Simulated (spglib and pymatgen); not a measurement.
Ho$_{5}$Ni$_{2}$Bi in I4/mcm

Space group I4/mcm (No. 140); a = b = 7.6191 Å, c = 13.3855 Å, α = β = γ = 90.00°

| atom | site | symmetry | x | y | z |
|---|---|---|---|---|---|
| Ho | 4c | 4/m.. | 0.0000 | 0.0000 | 0.0000 |
| Ho | 16l | ..m | 0.1551 | 0.3449 | 0.1332 |
| Ni | 8h | m.2m | 0.3681 | 0.1319 | 0.0000 |
| Bi | 4a | 422 | 0.0000 | 0.0000 | 0.2500 |

Expand the sites to the full conventional cell.

32 atoms, in fractional coordinates:

| atom | x | y | z |
|---|---|---|---|
| Ho | 0.0000 | 0.0000 | 0.0000 |
| Ho | 0.0000 | 0.0000 | 0.5000 |
| Ho | 0.5000 | 0.5000 | 0.0000 |
| Ho | 0.5000 | 0.5000 | 0.5000 |
| Ho | 0.1551 | 0.3449 | 0.1332 |
| Ho | 0.1551 | 0.3449 | 0.8668 |
| Ho | 0.1551 | 0.6551 | 0.3668 |
| Ho | 0.1551 | 0.6551 | 0.6332 |
| Ho | 0.3449 | 0.1551 | 0.3668 |
| Ho | 0.3449 | 0.1551 | 0.6332 |
| Ho | 0.3449 | 0.8449 | 0.1332 |
| Ho | 0.3449 | 0.8449 | 0.8668 |
| Ho | 0.6551 | 0.1551 | 0.1332 |
| Ho | 0.6551 | 0.1551 | 0.8668 |
| Ho | 0.6551 | 0.8449 | 0.3668 |
| Ho | 0.6551 | 0.8449 | 0.6332 |
| Ho | 0.8449 | 0.3449 | 0.3668 |
| Ho | 0.8449 | 0.3449 | 0.6332 |
| Ho | 0.8449 | 0.6551 | 0.1332 |
| Ho | 0.8449 | 0.6551 | 0.8668 |
| Ni | 0.1319 | 0.3681 | 0.5000 |
| Ni | 0.1319 | 0.6319 | 0.0000 |
| Ni | 0.3681 | 0.1319 | 0.0000 |
| Ni | 0.3681 | 0.8681 | 0.5000 |
| Ni | 0.6319 | 0.1319 | 0.5000 |
| Ni | 0.6319 | 0.8681 | 0.0000 |
| Ni | 0.8681 | 0.3681 | 0.0000 |
| Ni | 0.8681 | 0.6319 | 0.5000 |
| Bi | 0.0000 | 0.0000 | 0.2500 |
| Bi | 0.0000 | 0.0000 | 0.7500 |
| Bi | 0.5000 | 0.5000 | 0.2500 |
| Bi | 0.5000 | 0.5000 | 0.7500 |

Structure: Materials Project mp-1189131, relaxed with DFT. Analysis: spglib and pymatgen, 0.01 Å.
